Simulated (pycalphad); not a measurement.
## Phase fractions of Ti-64.91Nb (wt.%)

CALPHAD calculation (pycalphad, COST 507 light-alloy database (1999)), 1 atm. These are 1990s assessments: newer ones move some temperatures and phases. Phase fractions are per mole of atoms. Kinetics are ignored, which matters at the lower temperatures.

```tsv
T (°C)	liquid	bcc	hcp
2127	1.000	-	-
2027	0.907	0.093	-
1927	0.032	0.968	-
1827	-	1.000	-
627	-	1.000	-
527	-	0.657	0.343
427	-	0.523	0.477
327	-	0.500	0.500
227	-	0.492	0.508
```
